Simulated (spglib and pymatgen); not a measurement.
Space group P4/nmm, origin choice 1 (No. 129); a = b = 4.003 Å, c = 7.606 Å, α = β = γ = 90.00°

| atom | site | symmetry | x | y | z |
|---|---|---|---|---|---|
| Ho | 2c | 4mm | 0.0000 | 0.5000 | 0.3481 |
| Ti | 2a | -4m2 | 0.0000 | 0.0000 | 0.0000 |
| Si | 2c | 4mm | 0.5000 | 0.0000 | 0.2392 |

Which lines does a powder of this crystal give with Cu Kα radiation (λ = 1.54184 Å)?

Simulated powder pattern, Cu Kα, λ = 1.54184 Å (kinematic, ideal powder, no thermal factors, no anomalous dispersion; the 30 strongest lines at most, above 1 %, up to 2θ = 90°):

```tsv
2θ (°)	d (Å)	I/Imax (%)	hkl
11.63	7.606	17	(001)
25.14	3.542	81	(101)
31.61	2.830	45	(110)
32.48	2.757	100	(102)
33.79	2.653	71	(111)
35.40	2.535	31	(003)
39.70	2.270	39	(112)
42.19	2.142	10	(103)
45.31	2.001	45	(200)
46.95	1.935	3.3	(201)
48.19	1.888	15	(113)
52.52	1.742	24	(211)
53.34	1.718	12	(104)
56.85	1.620	41	(212)
58.48	1.578	16	(114)
58.78	1.571	28	(203)
63.63	1.462	6.0	(213)
65.66	1.422	19	(105)
66.02	1.415	14	(220)
71.84	1.314	4.6	(301)
72.53	1.303	9.7	(214)
75.04	1.266	8.2	(310)
75.52	1.259	9.0	(302)
76.26	1.249	13	(311)
77.20	1.236	13	(223)
79.87	1.201	9.3	(312)
83.38	1.159	20	(215)
85.81	1.132	6.6	(313)
89.14	1.098	5.6	(321)
89.80	1.092	2.9	(304)
```

Coordinates from mp-22274 of the Materials Project (computed, not measured). (spglib and pymatgen; tolerance 0.01 Å.)
